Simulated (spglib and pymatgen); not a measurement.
```
CELL_PARAMETERS angstrom
      4.54285     0.00000     0.00000
     -2.27143     3.93422     0.00000
      0.00000     0.00000     7.41192
ATOMIC_POSITIONS crystal
  Be 0.00000 0.00000 0.50000
  Be 0.00000 0.00000 0.00000
  Be 0.82899 0.17101 0.25439
  Be 0.17101 0.82899 0.74561
  Be 0.82899 0.65798 0.25439
  Be 0.17101 0.34202 0.74561
  Be 0.34202 0.17101 0.25439
  Be 0.65798 0.82899 0.74561
  Nb 0.66667 0.33333 0.92972
  Nb 0.33333 0.66667 0.07028
  Mo 0.33333 0.66667 0.44067
  Mo 0.66667 0.33333 0.55933
```

Q: Compute the reciprocal basis b1, b2, b3 (a_i·b_j = 2π δ_ij).

A: rows in 1/Å:
```
1.3831  0.7985  0.0000
0.0000  1.5971  0.0000
0.0000  0.0000  0.8477
```

Zone volume 1.872 Å⁻³.

Q: Reduce the Γ-centred 11×11×6 Monkhorst–Pack mesh by symmetry and time reversal: how many points are left?

A: 84 of 726.

Q: Which high-symmetry points and path would a band plot use?

A: This is not unique; one that fits is the path of Hinuma et al. (seekpath, lattice type hP2): Γ–M, M–K, K–Γ, Γ–A, A–L, L–H, H–A, L–M, H–K.

```
point      k1      k2      k3
-----  ------  ------  ------
Γ      0.0000  0.0000  0.0000
M      0.5000  0.0000  0.0000
K      0.3333  0.3333  0.0000
A      0.0000  0.0000  0.5000
L      0.5000  0.0000  0.5000
H      0.3333  0.3333  0.5000
```

The structure is the DFT-relaxed one (GGA, GGA+U or r2SCAN) of Materials Project entry mp-1227348. By spglib and pymatgen, symprec 0.01 Å.
